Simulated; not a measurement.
Space group P6₃mc (No. 186); a = b = 3.8072 Å, c = 5.8662 Å, α = β = 90.00°, γ = 120.00°

```json
[
 {"atom": "Hg", "site": "2b", "symmetry": "3m.", "x": "0.6667", "y": "0.3333", "z": "0.0154"},
 {"atom": "O", "site": "2b", "symmetry": "3m.", "x": "0.3333", "y": "0.6667", "z": "0.1098"}
]
```

Task: Generate every atomic position in the conventional cell.

Result: 4 atoms, in fractional coordinates:

```json
[
 {"atom": "Hg", "x": "0.3333", "y": "0.6667", "z": "0.5154"},
 {"atom": "Hg", "x": "0.6667", "y": "0.3333", "z": "0.0154"},
 {"atom": "O", "x": "0.3333", "y": "0.6667", "z": "0.1098"},
 {"atom": "O", "x": "0.6667", "y": "0.3333", "z": "0.6098"}
]
```

The structure was relaxed: PBE, not spin-polarised, no dispersion term. This is a model phase: the elements were set into a structure type, and it need not exist. By spglib and pymatgen, symprec 0.01 Å.
